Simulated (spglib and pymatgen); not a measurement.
**CaBi6(PO5)4 in P-1**

Space group P-1 (No. 2); a = 6.989 Å, b = 7.703 Å, c = 9.319 Å, α = 107.08°, β = 93.52°, γ = 112.48°

| atom | site | symmetry | x | y | z |
|---|---|---|---|---|---|
| Ca | 1c | -1 | 0.0000 | 0.5000 | 0.0000 |
| Bi | 2i | 1 | 0.1907 | 0.1965 | 0.6774 |
| Bi | 2i | 1 | 0.3360 | 0.6317 | 0.5134 |
| Bi | 2i | 1 | 0.4332 | 0.2904 | 0.0847 |
| P | 2i | 1 | 0.3408 | 0.8894 | 0.2518 |
| P | 2i | 1 | 0.9486 | 0.2337 | 0.2389 |
| O | 2i | 1 | 0.5520 | 0.5277 | 0.3625 |
| O | 2i | 1 | 0.8513 | 0.0009 | 0.1675 |
| O | 2i | 1 | 0.3459 | 0.8121 | 0.0794 |
| O | 2i | 1 | 0.7749 | 0.3145 | 0.2404 |
| O | 2i | 1 | 0.4827 | 0.1247 | 0.6480 |
| O | 2i | 1 | 0.1091 | 0.3286 | 0.1457 |
| O | 2i | 1 | 0.0537 | 0.2976 | 0.4102 |
| O | 2i | 1 | 0.3647 | 0.1088 | 0.3059 |
| O | 2i | 1 | 0.1206 | 0.7478 | 0.2701 |
| O | 2i | 1 | 0.6824 | 0.5911 | 0.0953 |

Q: Expand the sites to the full conventional cell.

A: 31 atoms, in fractional coordinates:

| atom | x | y | z |
|---|---|---|---|
| Ca | 0.0000 | 0.5000 | 0.0000 |
| Bi | 0.1907 | 0.1965 | 0.6774 |
| Bi | 0.8093 | 0.8035 | 0.3226 |
| Bi | 0.3360 | 0.6317 | 0.5134 |
| Bi | 0.6640 | 0.3683 | 0.4866 |
| Bi | 0.4332 | 0.2904 | 0.0847 |
| Bi | 0.5668 | 0.7096 | 0.9153 |
| P | 0.3408 | 0.8894 | 0.2518 |
| P | 0.6592 | 0.1106 | 0.7482 |
| P | 0.0514 | 0.7663 | 0.7611 |
| P | 0.9486 | 0.2337 | 0.2389 |
| O | 0.4480 | 0.4723 | 0.6375 |
| O | 0.5520 | 0.5277 | 0.3625 |
| O | 0.1487 | 0.9991 | 0.8325 |
| O | 0.8513 | 0.0009 | 0.1675 |
| O | 0.3459 | 0.8121 | 0.0794 |
| O | 0.6541 | 0.1879 | 0.9206 |
| O | 0.2251 | 0.6855 | 0.7596 |
| O | 0.7749 | 0.3145 | 0.2404 |
| O | 0.4827 | 0.1247 | 0.6480 |
| O | 0.5173 | 0.8753 | 0.3520 |
| O | 0.1091 | 0.3286 | 0.1457 |
| O | 0.8909 | 0.6714 | 0.8543 |
| O | 0.0537 | 0.2976 | 0.4102 |
| O | 0.9463 | 0.7024 | 0.5898 |
| O | 0.3647 | 0.1088 | 0.3059 |
| O | 0.6353 | 0.8912 | 0.6941 |
| O | 0.1206 | 0.7478 | 0.2701 |
| O | 0.8794 | 0.2522 | 0.7299 |
| O | 0.3176 | 0.4089 | 0.9047 |
| O | 0.6824 | 0.5911 | 0.0953 |

Structure: Materials Project mp-556615, relaxed with DFT. (spglib and pymatgen; tolerance 0.01 Å.)
